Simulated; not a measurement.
The lowest singlet and triplet of H4Si2 (SMILES [SiH2]=[SiH2]); geometries from B3LYP-D3(BJ)/def2-TZVP, each state relaxed from the structure named, with no frequency check.
Singlet (charge 0, multiplicity 1):
```xyz
6

Si    -1.0632    -0.0337     0.1832
Si     1.0632     0.0337    -0.1832
H     -1.8786     1.1724    -0.0738
H     -1.8023    -1.2861    -0.0831
H      1.8786    -1.1724     0.0738
H      1.8023     1.2861     0.0831
```

A positive gap puts the triplet lower; no zero-point energy. R- takes a restricted singlet. U- takes an unrestricted singlet (broken symmetry where lower, unprojected). The triplet is unrestricted in single-reference levels.

Run with an electronic-structure code (Gaussian basis) for Hartree–Fock, density functionals and correlated methods. Each number belongs to the level named beside it.

Task: One of these levels gives -38.74 kcal/mol for the gap E(singlet) − E(triplet), vertical, at the singlet's geometry. Name it.
A. R-B3LYP/def2-TZVPP
B. U-HF/cc-pV(T+d)Z (spin-contaminated)
C. R-BHLYP/def2-TZVPP
D. U-SVWN5/def2-TZVPP

Result: A, R-B3LYP/def2-TZVPP. The others give -22.86 (U-HF/cc-pV(T+d)Z (spin-contaminated)), -43.51 (U-SVWN5/def2-TZVPP), -34.92 (R-BHLYP/def2-TZVPP)

The program is a quantum-chemistry and plane-wave code.
